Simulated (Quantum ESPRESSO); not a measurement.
Field gradients of K$_{2}$RbScBr$_{6}$ from a PBE PAW density (pw.x of a modified build of Quantum ESPRESSO, JTH datasets) with the all-electron reconstruction of Petrilli and co-workers. The input of pw.x:

```
&CONTROL
  calculation = 'scf'
  prefix = 'x'
  pseudo_dir = './pseudo'
  outdir = './out'
  tprnfor = .true.
/
&SYSTEM
  ibrav = 0
  nat = 10
  ntyp = 4
  ecutwfc = 40
  ecutrho = 160
  occupations = 'fixed'
  nbnd = 44
/
&ELECTRONS
  conv_thr = 1e-11
/
ATOMIC_SPECIES
K 39.098 K.GGA_PBE-JTH.UPF
Rb 85.468 Rb.GGA_PBE-JTH.UPF
Sc 44.956 Sc.GGA_PBE-JTH.UPF
Br 79.904 Br.GGA_PBE-JTH.UPF
CELL_PARAMETERS angstrom
    0.000000000000     5.889365000000     5.889365000000
    5.889365000000     0.000000000000     5.889365000000
    5.889365000000     5.889365000000     0.000000000000
ATOMIC_POSITIONS crystal
K      0.750000000000     0.750000000000     0.750000000000
K      0.250000000000     0.250000000000     0.250000000000
Rb     0.500000000000     0.500000000000     0.500000000000
Sc     0.000000000000    -0.000000000000    -0.000000000000
Br     0.774610000000     0.225390000000     0.225390000000
Br     0.225390000000     0.774610000000     0.774610000000
Br     0.225390000000     0.774610000000     0.225390000000
Br     0.774610000000     0.225390000000     0.774610000000
Br     0.225390000000     0.225390000000     0.774610000000
Br     0.774610000000     0.774610000000     0.225390000000
K_POINTS automatic
4 4 4 0 0 0
```
The cell comes from the Materials Project (a computed structure). It is K2RbScBr6 in Fm-3m; whether this form has been observed was not checked. Stability against distortions was not tested. The run has no spin polarisation.

Vzz is the sum of three terms, each taken along its main axis: the smooth valence density, the ions (nucleus and frozen core) with the augmentation charges of all other spheres, and the all-electron minus smooth density in the atom's own sphere. The split hangs on the datasets.  Cores are frozen. Against all-electron runs on small test molecules, this scheme's |Vzz| missed by −5 % on Br.

```tsv
site	smooth valence density	ions and other spheres	own sphere	Vzz (a.u.)
Br (atoms 5, 6, 7, 8, 9, 10)	-0.170	0.197	…	…
```

Problem. Fill in the missing entries.

Solution. 
- Br (atoms 5, 6, 7, 8, 9, 10), own sphere: 1.058
- Br (atoms 5, 6, 7, 8, 9, 10), Vzz (a.u.): 1.085
